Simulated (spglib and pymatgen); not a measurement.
# Cs$_{2}$LiVO$_{4}$ in Cmc2₁

Space group Cmc2₁ (No. 36); a = 6.132 Å, b = 12.534 Å, c = 8.334 Å, α = 90.00°, β = 90.00°, γ = 90.00°

```json
[
 {"atom": "Cs", "site": "4a", "symmetry": "m..", "x": "0.0000", "y": "0.6069", "z": "0.4575"},
 {"atom": "Cs", "site": "4a", "symmetry": "m..", "x": "0.0000", "y": "0.0722", "z": "0.0882"},
 {"atom": "Li", "site": "4a", "symmetry": "m..", "x": "0.0000", "y": "0.2042", "z": "0.6767"},
 {"atom": "V", "site": "4a", "symmetry": "m..", "x": "0.0000", "y": "0.2999", "z": "0.3955"},
 {"atom": "O", "site": "8b", "symmetry": "1", "x": "0.2349", "y": "0.3359", "z": "0.2896"},
 {"atom": "O", "site": "4a", "symmetry": "m..", "x": "0.0000", "y": "0.6395", "z": "0.0844"},
 {"atom": "O", "site": "4a", "symmetry": "m..", "x": "0.0000", "y": "0.1630", "z": "0.4395"}
]
```

The cell is strained by +2 % along [111]; perpendicular directions and fractional coordinates are kept.

### Question
Give the symmetry of the changed crystal and its independent sites.

### Answer
Triclinic, point group 1 (order 1, from 4), Pearson symbol aP16. Geometry alone; nothing is said of energy. Sites in one of the equivalent settings:

Space group P1 (No. 1); a = 6.1496 Å, b = 7.0156 Å, c = 8.3779 Å, α = 90.62°, β = 90.44°, γ = 115.33°

```
atom  site  symmetry       x       y       z
----  ----  --------  ------  ------  ------
Cs      1a         1  0.3931  0.7862  0.4575
Cs      1a         1  0.6069  0.2138  0.9575
Cs      1a         1  0.0722  0.1444  0.5882
Cs      1a         1  0.9278  0.8556  0.0882
Li      1a         1  0.2042  0.4084  0.1767
Li      1a         1  0.7958  0.5916  0.6767
V       1a         1  0.7001  0.4002  0.3955
V       1a         1  0.2999  0.5998  0.8955
O       1a         1  0.1010  0.6718  0.7896
O       1a         1  0.8990  0.3282  0.2896
O       1a         1  0.5708  0.6718  0.7896
O       1a         1  0.4292  0.3282  0.2896
O       1a         1  0.3605  0.7209  0.0844
O       1a         1  0.6395  0.2791  0.5844
O       1a         1  0.8371  0.6741  0.4395
O       1a         1  0.1630  0.3259  0.9395
```

Coordinates from mp-541190 of the Materials Project (computed, not measured). By spglib and pymatgen, symprec 0.01 Å.
